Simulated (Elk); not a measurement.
Elk run on KCl (I4mm, 2 atoms in the cell): self-consistent single point.

Method of the run: PBE, all-electron FP-LAPW, Elk's shipped species files, APW+lo basis with extra local orbitals (Elk).

```
KCl
1.0
    0.00000     3.13557     3.13557
    3.13557     0.00000     3.13557
    3.13557     3.13557     0.00000
K Cl
1 1
Direct
  0.00797   0.00797   0.99203
  0.50000   0.50000   0.50000
```

Reference input (self-consistent single point, DFT, PBE, all-electron FP-LAPW, Elk's shipped species files, APW+lo basis with extra local orbitals): xctype = 20; rgkmax = 7.5; swidth = 0.000734986 Ha; ngridk = 3 3 3; gmaxvr = 14 1/bohr; nxlo = 2; lorbcnd = true; lmaxi = 3; maxscl = 100. This run's input differs from it in these lines:

```diff
@@ -23,2 +23,8 @@
   0.000734986
+
+epspot
+  3.7e-16
+
+epsengy
+  3.7e-14
```

Output (repeated stretches shortened):

```
│ Self-consistent loop started │
│ Loop number : 1 │
 total energy                :     -1068.29992670
│ Loop number : 2 │
 total energy                :     -1068.24729957
RMS change in Kohn-Sham potential (target) :   0.3674797953     (  0.3700000000E-15)
Absolute change in total energy (target)   :   0.5262712709E-01 (  0.3700000000E-13)
│ Loop number : 3 │
 total energy                :     -1067.39193302
RMS change in Kohn-Sham potential (target) :   0.2972454305     (  0.3700000000E-15)
Absolute change in total energy (target)   :   0.8685233408     (  0.3700000000E-13)
│ Loop number : 4 │
   [... lines left out ...]
Absolute change in total energy (target)   :   0.3448099051E-07 (  0.3700000000E-13)
│ Loop number : 98 │
 total energy                :     -1063.85851661
RMS change in Kohn-Sham potential (target) :   0.5828042363E-09 (  0.3700000000E-15)
Absolute change in total energy (target)   :   0.2549268174E-07 (  0.3700000000E-13)
│ Loop number : 99 │
 total energy                :     -1063.85851661
RMS change in Kohn-Sham potential (target) :   0.5221401635E-09 (  0.3700000000E-15)
Absolute change in total energy (target)   :   0.6750042303E-08 (  0.3700000000E-13)
│ Loop number : 100 │
Reached self-consistent loops maximum

Energies :
 Fermi                       :    -0.109941454107E-01
 total energy                :     -1063.85851661

Density of states at Fermi energy :   0.1360428521E-06
 (states/Hartree/unit cell)

Estimated indirect band gap :   0.1913889387
 from k-point      1 to k-point      1
Estimated direct band gap   :   0.1913889387
 at k-point      1

Charges :
 core                        :    20.00000000
 valence                     :    16.00000000
 interstitial                :    2.718043761
 muffin-tins (core leakage)
  species :    1 (K)
   atom    1                 :    17.59986745     (  0.1138921277E-06)
  species :    2 (Cl)
   atom    1                 :    15.68208879     (  0.1538570455E-04)
 total in muffin-tins        :    33.28195624
 total calculated charge     :    36.00419563
 total charge                :    36.00000000
 error                       :   0.4195626530E-02

│ Self-consistent loop stopped │
```

The run ended unconverged after 100 iterations. 

The starting cell has typed, rounded lattice constants, without a prior relaxation at this level. Its lattice was rescaled by up to half a per cent. One atom was moved a little off its site on purpose. Values depend on the basis (sphere radii, cutoffs, local orbitals), which need not be converged.

Cost on one core of a shared machine: roughly 60 s.
